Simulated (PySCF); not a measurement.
Gas-phase reaction: Hg + I2 → HgI2

Method: PySCF energies plus ideal-gas RRHO corrections (1 bar). † marks an energy on the PBE0/def2-TZVP geometry and frequencies. CCSD(T) freezes the core. All species are closed-shell singlets. B3LYP is the form with VWN-RPA correlation. Hg, I: scalar-relativistic def2 core potential, no spin-orbit coupling. CCSD(T) isn't extrapolated to the basis-set limit.

B3LYP/def2-TZVP† gives ΔH°(298 K) = -104 kJ.

**Question.** What do PBE/def2-TZVP†, PBE0/def2-QZVP†, CCSD(T)/def2-TZVPP† give?

**Answer.** PBE/def2-TZVP†: -114 kJ; PBE0/def2-QZVP†: -137 kJ; CCSD(T)/def2-TZVPP†: -121 kJ. For scale, ΔH°(298 K) is -104 kJ at this level, -148 kJ at ωB97M-V/def2-TZVP†, and runs from -158 to -83 kJ over the 17 levels computed.
